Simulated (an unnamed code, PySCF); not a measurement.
Some isomers of C6H11, charge -1, singlet:

A. C[CH-]/C=C\CC
B. C=C([CH2-])CCC
C. C/[C-]=C\CCC
D. C=C(C)[CH-]CC

Quantity: relative energy (0 K, with B3LYP-D3(BJ) harmonic zero-point energies from PySCF), kcal/mol. Geometries: B3LYP-D3(BJ)/def2-TZVP minima from the unnamed code, one conformer each, not searched for the lowest. Cores are frozen in the correlated levels unless marked. No spin-orbit coupling. No relativistic terms. CBS(X,Y): correlation extrapolated as X^-3; Hartree-Fock from the larger set. The bracket is a focal-point correction in the basis named. Anions need diffuse functions, which plain sets lack and def2-D sets hold few of. Values are relative to the lowest entry of each level; other isomers of the formula, not listed, may lie lower.

```
   r2SCAN/def2-TZVPD (unnamed code)  LC-wPBE/def2-TZVPD (unnamed code)  B2PLYP-D3(BJ)/def2-TZVPD (unnamed code + dftd3)  RI-MP2/CBS(aug-cc-pVTZ,aug-cc-pVQZ)+[CCSD(T)-MP2]/aug-cc-pVTZ (unnamed code)
-  --------------------------  ---------------------------  -----------------------------------------  ----------------------------------------------------------------------
A                         0.8                          2.0                                        1.1                                                                     2.4
B                         0.0                          0.0                                        0.0                                                                     0.0
C                        22.6                         21.4                                       21.6                                                                    20.8
D                         0.7                          2.2                                        1.1                                                                     1.7
```
